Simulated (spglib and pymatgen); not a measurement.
```cif
data_Co12Ga36Ho8
_chemical_formula_sum 'Ho8 Ga36 Co12'
_space_group_name_H-M_alt 'Cmcm'
_space_group_IT_number 63
_space_group_name_Hall '-C 2c 2'
_cell_length_a 12.55450
_cell_length_b 7.28398
_cell_length_c 9.33950
_cell_angle_alpha 90.000
_cell_angle_beta 90.000
_cell_angle_gamma 90.000
loop_
_space_group_symop_operation_xyz
  'x, y, z'
  '-x, -y, -z'
  '-x, -y, z+1/2'
  'x, y, -z+1/2'
  'x, -y, -z'
  '-x, y, z'
  '-x, y, -z+1/2'
  'x, -y, z+1/2'
  'x+1/2, y+1/2, z'
  '-x+1/2, -y+1/2, -z'
  '-x+1/2, -y+1/2, z+1/2'
  'x+1/2, y+1/2, -z+1/2'
  'x+1/2, -y+1/2, -z'
  '-x+1/2, y+1/2, z'
  '-x+1/2, y+1/2, -z+1/2'
  'x+1/2, -y+1/2, z+1/2'
loop_
_atom_site_label
_atom_site_type_symbol
_atom_site_symmetry_multiplicity
_atom_site_Wyckoff_symbol
_atom_site_fract_x
_atom_site_fract_y
_atom_site_fract_z
_atom_site_occupancy
Ho1 Ho 8 g 0.33544 0.33303 0.25000 1
Ga1 Ga 16 h 0.16646 0.16784 0.07060 1
Ga2 Ga 8 f 0.00000 0.66537 0.05881 1
Ga3 Ga 4 c 0.00000 0.12227 0.25000 1
Ga4 Ga 8 g 0.10651 0.44231 0.25000 1
Co1 Co 8 e 0.32891 0.00000 0.00000 1
Co2 Co 4 a 0.00000 0.00000 0.00000 1
```

**Question.** Do the factor-group analysis of the Γ-point phonons.

**Answer.** Point group mmm, 28 atoms in the primitive cell, 84 modes. Γ = 11Ag + 11B1g + 8B2g + 9B3g + 8Au + 12B1u + 14B2u + 11B3u. Acoustic: B1u + B2u + B3u. IR active: 11B1u + 13B2u + 10B3u. Raman active: 11Ag + 11B1g + 8B2g + 9B3g. Silent: 8Au. (Labels as in phonopy's character tables, standard setting.)

**Question.** State what symmetry allows for the dielectric, piezoelectric and elastic tensors.

**Answer.** 
```
Item                                                                                   Result
------------------------  -------------------------------------------------------------------
Point group                                                                               mmm
Centre of inversion                                                                       yes
Chiral (Sohncke) group                                                                     no
Spontaneous polarisation                                                            forbidden
Dielectric tensor                                       3 independent; non-zero ε11, ε22, ε33
Piezoelectric tensor                                                                 all zero
Elastic tensor            9 independent; non-zero C11, C12, C13, C22, C23, C33, C44, C55, C66
```

(Cartesian frame: a along x, b in the xy plane; Voigt indices.)

The structure is the DFT-relaxed one (GGA, GGA+U or r2SCAN) of Materials Project entry mp-14125. Worked out with spglib and pymatgen to 0.01 Å.
